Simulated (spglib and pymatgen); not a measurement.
Space group Pmc2₁ (No. 26); a = 4.562 Å, b = 5.539 Å, c = 6.976 Å, α = β = γ = 90.00°

| atom | site | symmetry | x | y | z |
|---|---|---|---|---|---|
| Er | 2a | m.. | 0.0000 | 0.4016 | 0.1849 |
| Er | 2b | m.. | 0.5000 | 0.1164 | 0.8166 |
| Pt | 2b | m.. | 0.5000 | 0.4030 | 0.4582 |
| Au | 2a | m.. | 0.0000 | 0.0900 | 0.5402 |

Problem. Do the factor-group analysis of the Γ-point phonons.

Solution. Point group mm2, 8 atoms in the primitive cell, 24 modes. Γ = 8A1 + 4A2 + 4B1 + 8B2. Acoustic: A1 + B1 + B2. IR active: 7A1 + 3B1 + 7B2. Raman active: 7A1 + 4A2 + 3B1 + 7B2. Silent: none. (Labels as in phonopy's character tables, standard setting.)

Structure: Materials Project mp-1225611, relaxed with DFT. (spglib and pymatgen; tolerance 0.01 Å.)
